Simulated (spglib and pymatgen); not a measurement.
```cif
data_Mo18S24Y3
_chemical_formula_sum 'Y3 Mo18 S24'
_space_group_name_H-M_alt 'R-3 :H'
_space_group_IT_number 148
_space_group_name_Hall '-R 3'
_cell_length_a 9.13757
_cell_length_b 9.13757
_cell_length_c 11.31892
_cell_angle_alpha 90.000
_cell_angle_beta 90.000
_cell_angle_gamma 120.000
loop_
_atom_site_label
_atom_site_type_symbol
_atom_site_symmetry_multiplicity
_atom_site_Wyckoff_symbol
_atom_site_fract_x
_atom_site_fract_y
_atom_site_fract_z
_atom_site_occupancy
Y1 Y 3 a 0.00000 0.00000 0.00000 1
Mo1 Mo 18 f 0.01769 0.17558 0.40223 1
S1 S 6 c 0.00000 0.00000 0.23837 1
S2 S 18 f 0.37966 0.00171 0.25099 1
```

State what symmetry allows for the dielectric, piezoelectric and elastic tensors.


```
Quantity                                                                                                             Result
------------------------  -------------------------------------------------------------------------------------------------
Point group                                                                                                              -3
Centre of inversion                                                                                                     yes
Chiral (Sohncke) group                                                                                                   no
Spontaneous polarisation                                                                                          forbidden
Dielectric tensor                                                                     2 independent; non-zero ε11, ε22, ε33
Piezoelectric tensor                                                                                               all zero
Elastic tensor            7 independent; non-zero C11, C12, C13, C14, C15, C22, C23, C24, C25, C33, C44, C46, C55, C56, C66
```

(Cartesian frame: a along x, b in the xy plane; Voigt indices.)

Structure: Materials Project mp-1104078, relaxed with DFT. (spglib and pymatgen; tolerance 0.01 Å.)
